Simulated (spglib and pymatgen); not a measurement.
# Sr2Mg17 structure problem

Data:

```cif
data_Mg34Sr4
_chemical_formula_sum 'Sr4 Mg34'
_space_group_name_H-M_alt 'P 1'
_space_group_IT_number 1
_cell_length_a 10.46611
_cell_length_b 10.46611
_cell_length_c 10.27107
_cell_angle_alpha 90.000
_cell_angle_beta 90.000
_cell_angle_gamma 120.000
loop_
_space_group_symop_operation_xyz
  'x, y, z'
loop_
_atom_site_label
_atom_site_type_symbol
_atom_site_fract_x
_atom_site_fract_y
_atom_site_fract_z
_atom_site_occupancy
Sr1 Sr 0.33333 0.66667 0.75000 1
Sr2 Sr 0.66667 0.33333 0.25000 1
Sr3 Sr 0.00000 0.00000 0.25000 1
Sr4 Sr 0.00000 0.00000 0.75000 1
Mg1 Mg 0.33257 0.16628 0.02160 1
Mg2 Mg 0.66743 0.83372 0.97840 1
Mg3 Mg 0.16628 0.33257 0.52160 1
Mg4 Mg 0.83372 0.66743 0.47840 1
Mg5 Mg 0.83372 0.16628 0.02160 1
Mg6 Mg 0.16628 0.83372 0.97840 1
Mg7 Mg 0.66743 0.83372 0.52160 1
Mg8 Mg 0.33257 0.16628 0.47840 1
Mg9 Mg 0.83372 0.66743 0.02160 1
Mg10 Mg 0.16628 0.33257 0.97840 1
Mg11 Mg 0.16628 0.83372 0.52160 1
Mg12 Mg 0.83372 0.16628 0.47840 1
Mg13 Mg 0.66667 0.33333 0.60269 1
Mg14 Mg 0.33333 0.66667 0.39731 1
Mg15 Mg 0.33333 0.66667 0.10269 1
Mg16 Mg 0.66667 0.33333 0.89731 1
Mg17 Mg 0.00000 0.50000 0.50000 1
Mg18 Mg 0.50000 0.00000 0.00000 1
Mg19 Mg 0.50000 0.50000 0.50000 1
Mg20 Mg 0.00000 0.50000 0.00000 1
Mg21 Mg 0.50000 0.00000 0.50000 1
Mg22 Mg 0.50000 0.50000 0.00000 1
Mg23 Mg 0.96116 0.63235 0.75000 1
Mg24 Mg 0.03884 0.36765 0.25000 1
Mg25 Mg 0.32881 0.96116 0.25000 1
Mg26 Mg 0.67119 0.03884 0.75000 1
Mg27 Mg 0.36765 0.32881 0.75000 1
Mg28 Mg 0.63235 0.67119 0.25000 1
Mg29 Mg 0.36765 0.03884 0.75000 1
Mg30 Mg 0.63235 0.96116 0.25000 1
Mg31 Mg 0.03884 0.67119 0.25000 1
Mg32 Mg 0.96116 0.32881 0.75000 1
Mg33 Mg 0.67119 0.63235 0.75000 1
Mg34 Mg 0.32881 0.36765 0.25000 1
```

Q: Determine the space group and list the independent atoms.

A: Hexagonal, point group 6/mmm, Pearson symbol hP38; the primitive cell holds 38 atoms. Sites, in one of the equivalent choices of origin:

Space group P6₃/mmc (No. 194); a = b = 10.466 Å, c = 10.271 Å, α = β = 90.00°, γ = 120.00°

```csv
atom,site,symmetry,x,y,z
Sr,2d,-6m2,0.6667,0.3333,0.2500
Sr,2b,-6m2,0.0000,0.0000,0.2500
Mg,12k,.m.,0.3326,0.1663,0.0216
Mg,4f,3m.,0.3333,0.6667,0.1027
Mg,6g,.2/m.,0.5000,0.5000,0.5000
Mg,12j,m..,0.0388,0.3677,0.2500
```

Structure: Materials Project mp-1116, relaxed with DFT. Analysis: spglib and pymatgen, 0.01 Å.
